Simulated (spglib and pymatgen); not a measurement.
Simulated powder pattern, Cu Kα, λ = 1.54184 Å (kinematic, ideal powder, no thermal factors, no anomalous dispersion; the 14 strongest lines at most, above 1 %, up to 2θ = 90°):

```json
[
 {"2θ (°)": "13.58", "I/Imax (%)": "69"},
 {"2θ (°)": "13.77", "I/Imax (%)": "61"},
 {"2θ (°)": "15.73", "I/Imax (%)": "100"},
 {"2θ (°)": "18.48", "I/Imax (%)": "32"},
 {"2θ (°)": "18.90", "I/Imax (%)": "27"},
 {"2θ (°)": "19.29", "I/Imax (%)": "30"},
 {"2θ (°)": "20.86", "I/Imax (%)": "43"},
 {"2θ (°)": "20.87", "I/Imax (%)": "40"},
 {"2θ (°)": "25.50", "I/Imax (%)": "38"},
 {"2θ (°)": "26.11", "I/Imax (%)": "39"},
 {"2θ (°)": "27.35", "I/Imax (%)": "63"},
 {"2θ (°)": "27.74", "I/Imax (%)": "63"},
 {"2θ (°)": "29.28", "I/Imax (%)": "28"},
 {"2θ (°)": "29.63", "I/Imax (%)": "25"}
]
```

Problem. Pick the candidate that matches the pattern.
(A) Co3(PO4)2, P2₁/c (No. 14), a = 5.0377 Å, b = 8.3313 Å, c = 8.7174 Å, α = γ = 90.00°, β = 120.78°
(B) Co2P3O10, P-1 (No. 2), a = 7.8561 Å, b = 8.0774 Å, c = 9.5111 Å, α = 97.69°, β = 111.20°, γ = 113.16°
(C) FePO4, P6₄22 (No. 181), a = b = 5.3138 Å, c = 11.7111 Å, α = β = 90.00°, γ = 120.00°
(D) GaPO4, P3₁21 (No. 152), a = b = 4.8963 Å, c = 11.0897 Å, α = β = 90.00°, γ = 120.00°

Solution. B, Co2P3O10, P-1 (No. 2), a = 7.8561 Å, b = 8.0774 Å, c = 9.5111 Å, α = 97.69°, β = 111.20°, γ = 113.16°

Other candidates: FePO4, DFT-relaxed, Materials Project mp-19752; Co3(PO4)2, DFT-relaxed, Materials Project mp-19264; GaPO4, DFT-relaxed, Materials Project mp-4122.

Structure: Materials Project mp-540204, relaxed with DFT. Analysis: spglib and pymatgen, 0.01 Å.
